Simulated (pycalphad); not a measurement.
CALPHAD calculation (pycalphad, COST 507 light-alloy database (1999)), 1 atm. The database dates from 1999; later assessments differ in places, in temperatures and in the compounds included. Kinetics are ignored, which matters at the lower temperatures.

Molar enthalpy of Al-8.42Ti (at.%) in equilibrium (SER reference):

| T (K) | H (kJ/mol) | phases |
|---|---|---|
| 1850 | 50.66 | liquid |
| 1775 | 48.20 | liquid |
| 1700 | 45.73 | liquid |
| 1625 | 43.28 | liquid |
| 1550 | 40.84 | liquid |
| 1525 | 40.03 | liquid |
| 1475 | 35.96 | liquid + AL3M_D022 |
| 1400 | 30.87 | liquid + AL3M_D022 |
| 1325 | 27.18 | liquid + AL3M_D022 |
| 1250 | 24.09 | liquid + AL3M_D022 |
| 1175 | 21.30 | liquid + AL3M_D022 |
| 1100 | 18.68 | liquid + AL3M_D022 |
| 1025 | 16.15 | liquid + AL3M_D022 |
| 950 | 13.67 | liquid + AL3M_D022 |
| 925 | 5.87 | fcc + AL3M_D022 |
| 900 | 5.02 | fcc + AL3M_D022 |
| 875 | 4.18 | fcc + AL3M_D022 |
| 800 | 1.76 | fcc + AL3M_D022 |
| 725 | -0.54 | fcc + AL3M_D022 |
| 650 | -2.75 | fcc + AL3M_D022 |
| 575 | -4.89 | fcc + AL3M_D022 |
| 500 | -6.96 | fcc + AL3M_D022 |

Cooling from 1525 K to 925 K, across the freezing range, releases 34.2 kJ/mol, or 1190 J/g. The slope is 32 J/(mol K) in the liquid and 34 J/(mol K) just below the solidus, where it includes any heat of precipitation. Liquidus 1511 K, solidus 938 K. Changes were sought between steps of 25 K, so a narrower field can be missed.

Database names, with the compositions (at.%) that they take in these runs: AL3M_D022: Al 75 Ti 25.
